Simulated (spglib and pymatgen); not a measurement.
# PbCO3: a form to analyse

The cell below is in an arbitrary setting: basis, origin, orientation and order of atoms are not standard.

```
PbCO3
1.0
   -7.16634    -3.39425     2.03784
    1.37996    -9.69787     2.25453
   -2.97563     7.68482     2.33576
C O Pb
4 12 4
Cartesian
 -7.16429  -8.23675   4.68928
 -5.89234   2.49631   3.81571
 -6.97099  -2.81728   4.21859
 -1.07660 -10.15609   3.05432
 -3.42867  -4.03534   1.81592
 -7.36512  -1.63043   4.59386
 -3.03523  -6.20441   2.27883
 -6.39917  -2.97209   3.06388
  0.39618  -6.02935   2.27617
 -3.93371  -1.45537   4.59120
 -5.33000   2.35505   2.65206
 -7.08907  -3.82338   5.03351
 -3.01890  -0.31697   1.96344
 -4.92024   6.07342   2.79958
 -9.11608   1.61593   3.58946
 -7.04621  -7.23066   3.87436
 -5.03778  -5.29059   3.74668
 -2.62116   2.48627   1.97459
 -5.72774  -0.44819   2.64092
 -1.93117  -2.36919   3.12336
```

Task: Reduce this cell to its standard setting and name the space group.

Result: Monoclinic, point group 2/m, Pearson symbol mP20; the primitive cell holds 20 atoms. Sites, in one of the equivalent choices of origin:

Space group P2₁/c (No. 14); a = 5.260 Å, b = 8.565 Å, c = 6.281 Å, α = 90.00°, β = 90.08°, γ = 90.00°

```tsv
atom	site	symmetry	x	y	z
Pb	4e	1	0.2480	0.0801	0.2506
C	4e	1	0.7419	0.2276	0.0936
O	4e	1	0.7433	0.0753	0.1038
O	4e	1	0.5267	0.3022	0.0941
O	4e	1	0.0448	0.8037	0.4056
```

Structure: Materials Project mp-1105697, relaxed with DFT. Worked out with spglib and pymatgen to 0.01 Å.
